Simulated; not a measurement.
A set of cells, compared by their band gap.

Cell A: Si3N4 (P6₃/m), 168 atoms in the cell, the relaxed perfect crystal repeated, atoms not moved again, k-point mesh 2×2×2 on the run's own vectors.

Cell B: a supercell of 168 sites of Si3N4 (P6₃/m) with Ti on a Si site (4 N at 1.88–1.89 Å); spin state with PBE: run without spin, k-point mesh 2×2×2.
```
CELL_PARAMETERS angstrom
     15.32781     0.00000     0.00000
     -7.66390    13.27427     0.00000
      0.00000     0.00000     8.77883
ATOMIC_POSITIONS crystal
  Si 0.11627 0.41225 0.24971
  Si 0.38486 0.08722 0.08292
  Si 0.20320 0.11526 0.08310
  Si 0.29459 0.37977 0.24668
  Si 0.08638 0.20135 0.25000
  Si 0.41267 0.29546 0.08276
  N  0.16511 0.33125 0.25014
  N  0.33336 0.16565 0.08288
  N  0.48449 0.33483 0.24982
  N  0.01512 0.16437 0.08297
  N  0.14975 0.48429 0.08319
  N  0.35044 0.01603 0.24955
  N  0.16496 0.14912 0.24995
  N  0.33293 0.34565 0.08150
  Si 0.11627 0.41225 0.58363
  Si 0.38462 0.08769 0.41667
  Si 0.20311 0.11526 0.41667
  Si 0.29459 0.37977 0.58665
  Si 0.08638 0.20135 0.58333
  Si 0.41252 0.29695 0.41667
  N  0.16511 0.33125 0.58320
  N  0.33337 0.16675 0.41667
  N  0.48449 0.33483 0.58351
  N  0.01476 0.16366 0.41667
  N  0.15352 0.48546 0.41667
  N  0.35044 0.01603 0.58378
  N  0.16496 0.14912 0.58338
  N  0.33452 0.35010 0.41667
  Si 0.11578 0.41228 0.91667
  Si 0.38486 0.08722 0.75042
  Si 0.20320 0.11526 0.75023
  Si 0.29700 0.38327 0.91667
  Si 0.08753 0.20264 0.91667
  Si 0.41267 0.29546 0.75058
  N  0.16677 0.33305 0.91667
  N  0.33336 0.16565 0.75045
  N  0.48511 0.33436 0.91667
  N  0.01512 0.16437 0.75036
  N  0.14975 0.48429 0.75014
  N  0.35107 0.01494 0.91667
  N  0.16450 0.14869 0.91667
  N  0.33293 0.34565 0.75183
  Si 0.11533 0.91252 0.24994
  Si 0.38493 0.58711 0.07988
  Si 0.20291 0.61521 0.08330
  Si 0.29675 0.88540 0.24958
  Si 0.08687 0.70336 0.24953
  Si 0.41251 0.79700 0.08359
  N  0.16644 0.83345 0.24978
  N  0.33353 0.66636 0.08327
  N  0.48493 0.83643 0.24993
  N  0.01514 0.66544 0.08288
  N  0.14954 0.98435 0.08327
  N  0.34650 0.50872 0.23483
  N  0.16256 0.64817 0.24889
  N  0.33446 0.84992 0.08376
  Si 0.11533 0.91252 0.58340
  Ti 0.38008 0.58321 0.41667
  Si 0.20086 0.61641 0.41667
  Si 0.29675 0.88540 0.58376
  Si 0.08687 0.70336 0.58381
  Si 0.41293 0.80126 0.41667
  N  0.16644 0.83345 0.58355
  N  0.33015 0.67359 0.41667
  N  0.48493 0.83643 0.58340
  N  0.01524 0.66558 0.41667
  N  0.14955 0.98445 0.41667
  N  0.34650 0.50872 0.59850
  N  0.16256 0.64817 0.58445
  N  0.33640 0.85509 0.41667
  Si 0.11553 0.91233 0.91667
  Si 0.38493 0.58711 0.75346
  Si 0.20291 0.61521 0.75003
  Si 0.29684 0.88398 0.91667
  Si 0.08747 0.70301 0.91667
  Si 0.41251 0.79700 0.74974
  N  0.16668 0.83321 0.91667
  N  0.33353 0.66636 0.75006
  N  0.48453 0.83526 0.91667
  N  0.01514 0.66544 0.75045
  N  0.14954 0.98435 0.75006
  N  0.35181 0.51451 0.91667
  N  0.16482 0.64923 0.91667
  N  0.33446 0.84992 0.74958
  Si 0.61545 0.41265 0.24996
  Si 0.88422 0.08777 0.08311
  Si 0.70338 0.11617 0.08328
  Si 0.79705 0.38485 0.24999
  Si 0.58768 0.20336 0.25001
  Si 0.91291 0.29760 0.08351
  N  0.66675 0.33365 0.25003
  N  0.83367 0.16735 0.08354
  N  0.98510 0.33600 0.25042
  N  0.51574 0.16524 0.08323
  N  0.64960 0.48466 0.08321
  N  0.85036 0.01602 0.24987
  N  0.66532 0.15012 0.25000
  N  0.83536 0.35095 0.08345
  Si 0.61545 0.41265 0.58337
  Si 0.88398 0.08765 0.41667
  Si 0.70331 0.11613 0.41667
  Si 0.79705 0.38485 0.58335
  Si 0.58768 0.20336 0.58332
  Si 0.91272 0.29758 0.41667
  N  0.66675 0.33365 0.58330
  N  0.83358 0.16734 0.41667
  N  0.98510 0.33600 0.58292
  N  0.51557 0.16516 0.41667
  N  0.64921 0.48481 0.41667
  N  0.85036 0.01602 0.58346
  N  0.66532 0.15012 0.58333
  N  0.83512 0.35089 0.41667
  Si 0.61585 0.41253 0.91667
  Si 0.88422 0.08777 0.75022
  Si 0.70338 0.11617 0.75005
  Si 0.79727 0.38475 0.91667
  Si 0.58788 0.20342 0.91667
  Si 0.91291 0.29760 0.74982
  N  0.66709 0.33359 0.91667
  N  0.83367 0.16735 0.74979
  N  0.98481 0.33520 0.91667
  N  0.51574 0.16524 0.75010
  N  0.64960 0.48466 0.75012
  N  0.84989 0.01569 0.91667
  N  0.66556 0.15031 0.91667
  N  0.83536 0.35095 0.74988
  Si 0.61597 0.91335 0.24970
  Si 0.88445 0.58772 0.08315
  Si 0.70346 0.61562 0.08291
  Si 0.79767 0.88539 0.24975
  Si 0.58991 0.70468 0.24862
  Si 0.91260 0.79719 0.08320
  N  0.66773 0.83486 0.24839
  N  0.83356 0.66692 0.08299
  N  0.98446 0.83512 0.25002
  N  0.51607 0.66579 0.08329
  N  0.64979 0.98531 0.08303
  N  0.85042 0.51576 0.24998
  N  0.66624 0.65023 0.24925
  N  0.83553 0.85109 0.08320
  Si 0.61597 0.91335 0.58363
  Si 0.88442 0.58782 0.41667
  Si 0.70329 0.61590 0.41667
  Si 0.79767 0.88539 0.58358
  Si 0.58991 0.70468 0.58471
  Si 0.91244 0.79720 0.41667
  N  0.66773 0.83486 0.58494
  N  0.83343 0.66695 0.41667
  N  0.98446 0.83512 0.58331
  N  0.52166 0.66864 0.41667
  N  0.64999 0.98520 0.41667
  N  0.85042 0.51576 0.58335
  N  0.66624 0.65023 0.58409
  N  0.83533 0.85112 0.41667
  Si 0.61564 0.91296 0.91667
  Si 0.88445 0.58772 0.75018
  Si 0.70346 0.61562 0.75042
  Si 0.79713 0.88491 0.91667
  Si 0.58807 0.70360 0.91667
  Si 0.91260 0.79719 0.75014
  N  0.66691 0.83383 0.91667
  N  0.83356 0.66692 0.75034
  N  0.98466 0.83513 0.91667
  N  0.51607 0.66579 0.75004
  N  0.64979 0.98531 0.75031
  N  0.85038 0.51558 0.91667
  N  0.66543 0.64996 0.91667
  N  0.83553 0.85109 0.75013
```

Plane-wave PAW calculations with the program, its default PAW set, cutoff 420 eV, 500 eV for r2SCAN. The structures are at rest with PBE, within the held lattices; other levels are single points on them. Neutral cells; Fermi-Dirac smearing of at most 0.05 eV in the solids, energies taken to zero width. The lattices are those relaxed with PBE, so at other levels the solids can be strained, which adds to the spread. Larger cells are relaxed from a start prepared with the learned potential CHGNet, on a coarser mesh till forces fall under 0.03 eV/Å, which some starts already meet. No structure search was made; lower ones may exist. No correction for cell size. A dispersion term ran beside these levels; it doesn't touch the electrons. Gaps are highest filled to lowest empty Kohn-Sham level on the run's k-point mesh, states of defects and surfaces included; edges off the mesh make the true gap smaller, and under 0.08 eV counts as none; a gap is called direct where the least direct separation is within 0.02 eV of it.

Q: Predict the band gap (eV) of each cell with r2SCAN.

A: 
| system | r2SCAN |
|---|---|
| A | 4.91 |
| B | 3.00 |

With r2SCAN the value of A exceeds that of B by 1.91 eV.

Q: How do the other levels compare?

A: 
| cell | PBE |
|---|---|
| A | 4.26 |
| B | 2.60 |

With PBE the value of A exceeds that of B by 1.66 eV.
